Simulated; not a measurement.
Unnamed-code run on a (111) slab of Ir (cut from a parent of space group no. 225; 5 atoms in the cell): self-consistent single point.

Method of the run: PBE (plane waves, PAW; the unnamed code).

The change in words: vacuum of 5 angstrom (first run: 14 Å). Reference geometry:
```
CELL_PARAMETERS angstrom
      2.70171     0.00000     0.00000
      1.35086     2.33975     0.00000
      0.00000     0.00000    22.82371
ATOMIC_POSITIONS crystal
  Ir 0.33333 0.33333 0.30670
  Ir 0.66667 0.66667 0.40335
  Ir 0.00000 0.00000 0.50000
  Ir 0.33333 0.33333 0.59665
  Ir 0.66667 0.66667 0.69330
```

Reference input (self-consistent single point, DFT, PBE, plane waves, default PAW files): basis.ecutwfc = 420 eV; kpoints.mp_grid.grid = 13 13 1; hamiltonian.xc = pbe; hamiltonian.pseudopotentials = {kind: paw} (the program's default PAW files); scf.occupations.method = gaussian; scf.occupations.width = 0.1 eV. This run's input differs from it in these lines:

Input for the unnamed code:
```diff
@@ -4,9 +4,9 @@
     - [1.350857, 2.339753, 0.000000]
-    - [0.000000, 0.000000, 22.823710]
+    - [0.000000, 0.000000, 13.823692]
   atoms:
-    - { symbol: Ir, position: [0.333333, 0.333333, 0.306699] }
-    - { symbol: Ir, position: [0.666667, 0.666667, 0.403348] }
-    - { symbol: Ir, position: [0.000000, 0.000000, 0.499998] }
-    - { symbol: Ir, position: [0.333333, 0.333333, 0.596652] }
-    - { symbol: Ir, position: [0.666667, 0.666667, 0.693301] }
+    - { symbol: Ir, position: [0.333333, 0.333333, 0.180849] }
+    - { symbol: Ir, position: [0.666667, 0.666667, 0.340422] }
+    - { symbol: Ir, position: [0.000000, 0.000000, 0.499997] }
+    - { symbol: Ir, position: [0.333333, 0.333333, 0.659578] }
+    - { symbol: Ir, position: [0.666667, 0.666667, 0.819151] }
 basis:
```

Log, with long lists cut:

```
SCF iter   1: F=—  HF=-59674.742476 eV  |F-HF|=—  |Δ(HF+E_count)|=         —  Δρ=1.46e-2  dr2=1.95e0  ethr=1.77e-3  ⟨swp⟩=6.8  Hψ=3880  notcnv=0  defer=1
all-band conjugate gradients solve this SCF's bands
preconditioner: auto → LDOS
SCF iter   2: F=—  HF=-59674.715051 eV  |F-HF|=—  |Δ(HF+E_count)|=   2.74e-2  Δρ=8.77e-3  dr2=8.47e-2  ethr=1.77e-3  ⟨swp⟩=1.6  Hψ=1268  notcnv=0  defer=11
   [... lines left out ...]
SCF iter   6: F=—  HF=-59674.703564 eV  |F-HF|=—  |Δ(HF+E_count)|=   1.50e-5  Δρ=7.57e-5  dr2=6.06e-6  ethr=1.85e-7  ⟨swp⟩=2.2  Hψ=1597  notcnv=0  defer=24
SCF iter   7: F=—  HF=-59674.703569 eV  |F-HF|=—  |Δ(HF+E_count)|=   5.23e-6  Δρ=2.34e-5  dr2=1.26e-6  ethr=7.12e-9  ⟨swp⟩=3.0  Hψ=1887  notcnv=0  defer=19
SCF iter   8: F=—  HF=-59674.703569 eV  |F-HF|=—  |Δ(HF+E_count)|=   5.90e-8  Δρ=1.08e-5  dr2=2.56e-7  ethr=1.48e-9  ⟨swp⟩=2.2  Hψ=1504  notcnv=0  defer=19
SCF iter   9: F=-59674.703569 eV  HF=-59674.703569 eV  |F-HF|=5.90e-9  |Δ(HF+E_count)|=   2.88e-9  Δρ=1.87e-6  dr2=9.95e-9  ethr=1.18e-10  ⟨swp⟩=9.4  Hψ=4245  notcnv=0
SCF 1 converged in 9 iterations: F = -59674.703569 eV  dr2 = 9.95e-9
Free energy (F): -59674.703569 eV
Internal energy: -59674.665833 eV  (E = F + TS)
E sigma→0 (E₀):  -59674.684701 eV
Entropy (-TS):   -0.037736 eV (-7.547 meV/atom)
Fermi energy:    19.807208 eV
--- Forces (eV/Å), atoms counted from 1 ---
  atom   1  Ir     0.00000000    -0.00000000    -0.08797449
  atom   2  Ir    -0.00000000    -0.00000000    -0.41732928
  atom   3  Ir    -0.00000000     0.00000000     0.00000000
  atom   4  Ir     0.00000000     0.00000000     0.41732928
  atom   5  Ir     0.00000000     0.00000000     0.08797449
--- Stress (GPa, compression-positive) ---
        2.808060       0.000000       0.000000
        0.000000       2.808060       0.000000
        0.000000       0.000000       4.357607
  P = ⅓ Tr σ = 3.3246 GPa (33.246 kbar)
  The stress holds the Pulay correction. Without it, at fixed plane waves, as pw.x and ABINIT print it: P = 3.2536 GPa
```

The run converged in 9 iterations. Against the reference run the free energy stays essentially unchanged (within 1 meV/atom) and the largest force goes from 0.438 to 0.417 eV/Å.

The starting cell has typed, rounded lattice constants, without a prior relaxation at this level. The slab is cut from that crystal, and its faces are unrelaxed. Its lattice was rescaled by up to half a per cent. Spin-orbit coupling is off. Spin polarisation is off.
